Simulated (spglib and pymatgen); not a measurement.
```cif
data_Ba10Ni8O42Yb16
_chemical_formula_sum 'Ba10 Yb16 Ni8 O42'
_space_group_name_H-M_alt 'I4/m'
_space_group_IT_number 87
_space_group_name_Hall '-I 4'
_cell_length_a 13.52026
_cell_length_b 13.52026
_cell_length_c 5.65873
_cell_angle_alpha 90.000
_cell_angle_beta 90.000
_cell_angle_gamma 90.000
loop_
_atom_site_label
_atom_site_type_symbol
_atom_site_symmetry_multiplicity
_atom_site_Wyckoff_symbol
_atom_site_fract_x
_atom_site_fract_y
_atom_site_fract_z
_atom_site_occupancy
Ba1 Ba 8 h 0.46790 0.14740 0.00000 1
Ba2 Ba 2 a 0.00000 0.00000 0.00000 1
Yb1 Yb 8 h 0.16990 0.25050 0.00000 1
Yb2 Yb 8 h 0.13910 0.09270 0.50000 1
Ni1 Ni 8 h 0.24330 0.04140 0.00000 1
O1 O 2 b 0.00000 0.00000 0.50000 1
O2 O 8 h 0.02520 0.36130 0.00000 1
O3 O 16 i 0.26760 0.13730 0.22940 1
O4 O 16 i 0.04020 0.18530 0.23300 1
```

Treat the ions as point charges Ba +2, Yb +3, Ni +2, O -2: what are the Madelung potentials and the lattice sum per formula unit?

Ewald energy -1005.32 eV per Ba5Yb8Ni4O21 (-96999 kJ/mol). Potentials: Ba (8h) -21.38 V, Ba (2a) -14.95 V, Yb (8h at 0.170, 0.250, 0.000) -29.15 V, Yb (8h at 0.139, 0.093, 0.500) -26.96 V, Ni (8h) -30.14 V, O (2b) 26.96 V, O (8h) 15.94 V, O (16i at 0.268, 0.137, 0.229) 21.65 V, O (16i at 0.040, 0.185, 0.233) 22.96 V (zero of potential: the cell average). This is the point-charge term alone, without repulsion, polarisation or covalency.

Coordinates from mp-541580 of the Materials Project (computed, not measured). Analysis: spglib and pymatgen, 0.01 Å.
